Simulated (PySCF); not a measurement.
Si(H)2(vinyl)2 (C₄H₈Si), SMILES C=C[SiH2]C=C. Heavy atoms are numbered as in [SiH2:1]([CH:2]=[CH2:3])[CH:4]=[CH2:5]. Hydrogens are named by the atom that carries them.

Geometry: B3LYP-D3(BJ)/def2-SVP. One conformer was computed; it need not be the lowest.

Computed with PBE0/def2-TZVP (PySCF).

Atomic charges (e), one atom of each kind:

```
atom        Mulliken  Löwdin  meta-Löwdin
----------  --------  ------  -----------
Si1 (SiH2)         ?    0.32         0.62
C2 (CH)        -0.24   -0.31        -0.35
C3 (CH2)       -0.25   -0.21        -0.22
H on Si1           ?   -0.02        -0.10
H on C2         0.12    0.14         0.12
H on C3            ?    0.12         0.12
```

### Question
Some entries are withheld; supply them. (An estimate is asked for; the answer gives what the named calculation found.)

### Answer

- Si1 (SiH2), Mulliken: 0.27
- H on Si1, Mulliken: -0.03
- H on C3, Mulliken: 0.13

### Question
Give the Mayer and Wiberg (Löwdin basis) orders of the bonds. (Estimate from the structure and the level; the computed values follow.)

### Answer

```json
[
 {"bond": "Si1–C2", "Mayer": "0.99", "Wiberg": "1.12"},
 {"bond": "C2–C3", "Mayer": "1.94", "Wiberg": "2.22"},
 {"bond": "Si1–C4", "Mayer": "0.99", "Wiberg": "1.12"},
 {"bond": "C4–C5", "Mayer": "1.94", "Wiberg": "2.22"}
]
```
